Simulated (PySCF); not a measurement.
Gas-phase reaction: CHF₂ + 2 C₃H₄ (allene) → CF₂ + 3 C₂H₃ (vinyl)

Energies from PySCF (xtb for GFN2), thermal terms from the rigid-rotor harmonic-oscillator model, ideal gas at 1 bar. † marks an energy on the PBE0/def2-TZVP geometry and frequencies; other levels use their own. Open shells (unrestricted): CHF₂ (multiplicity 2), C₂H₃ (vinyl) (multiplicity 2); the rest are closed-shell singlets. GFN2 has no spin-polarisation term. CHF₂: computed as isolated molecules; such fragments, hydroxides, amides, oligomers or adducts are transient or little studied in the gas. The harmonic model lacks anharmonicity and excited electronic states, which grow with temperature; levels with a mode under 35 cm⁻¹ are left out.

| level | ΔE electronic, kJ | ΔH°(298 K), kJ | ΔS°(298 K), J/K | ΔG°(1200 K), kJ |
|---|---|---|---|---|
| BLYP/def2-TZVP† | 580 | 554 | 201 | 311 |
| GFN2-xTB | 787 | 760 | 197 | 524 |
| M06-2X/def2-TZVP† | 605 | 578 | 201 | 336 |
| PBE/def2-SVP | 622 | 596 | 200 | 354 |
| PBE0/def2-QZVP† | 603 | 577 | 201 | 334 |
| r2SCAN/def2-TZVP† | 583 | 556 | 201 | 313 |
| LDA/def2-TZVP† | 702 | 675 | 201 | 433 |
| ωB97M-V/def2-TZVP† | 594 | 568 | 201 | 325 |
| ωB97X-V/def2-TZVP† | 597 | 570 | 201 | 328 |
ΔH° is lowest at BLYP/def2-TZVP† and highest at GFN2-xTB. No reference value is set beside these.
